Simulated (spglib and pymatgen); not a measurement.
**YbCuSb: a form to analyse**

```cif
data_Cu2Sb2Yb2
_chemical_formula_sum 'Yb2 Cu2 Sb2'
_space_group_name_H-M_alt 'P63/mmc'
_space_group_IT_number 194
_space_group_name_Hall '-P 6c 2c'
_cell_length_a 4.45409
_cell_length_b 4.45409
_cell_length_c 7.98405
_cell_angle_alpha 90.000
_cell_angle_beta 90.000
_cell_angle_gamma 120.000
loop_
_atom_site_label
_atom_site_type_symbol
_atom_site_symmetry_multiplicity
_atom_site_Wyckoff_symbol
_atom_site_fract_x
_atom_site_fract_y
_atom_site_fract_z
_atom_site_occupancy
Yb1 Yb 2 a 0.00000 0.00000 0.00000 1
Cu1 Cu 2 d 0.66667 0.33333 0.25000 1
Sb1 Sb 2 c 0.33333 0.66667 0.25000 1
```

Problem. List the strongest reflections for Cu Kα1 radiation (λ = 1.54056 Å).

Solution. Simulated powder pattern, Cu Kα1, λ = 1.54056 Å (kinematic, ideal powder, no thermal factors, no anomalous dispersion; the 30 strongest lines at most, above 1 %, up to 2θ = 90°):

```tsv
2θ (°)	d (Å)	I/Imax (%)	hkl
23.04	3.857	9.3	(1 0 -1 0)
25.63	3.473	4.9	(1 0 -1 1)
32.24	2.774	100	(1 0 -1 2)
40.47	2.227	49	(1 1 -2 0)
41.17	2.191	1.4	(1 0 -1 3)
45.40	1.996	12	(0004)
47.08	1.929	1.6	(2 0 -2 0)
51.51	1.773	2.5	(1 0 -1 4)
52.66	1.737	25	(2 0 -2 2)
62.43	1.486	27	(1 1 -2 4)
63.79	1.458	1.4	(2 1 -3 0)
67.47	1.387	1.2	(2 0 -2 4)
68.45	1.369	23	(2 1 -3 2)
73.61	1.286	8.3	(3 0 -3 0)
75.52	1.258	8.6	(1 0 -1 6)
81.73	1.177	1.5	(2 1 -3 4)
87.54	1.114	5.4	(2 2 -4 0)
89.38	1.095	5.8	(2 0 -2 6)
```

Structure: Materials Project mp-9439, relaxed with DFT. Worked out with spglib and pymatgen to 0.01 Å.
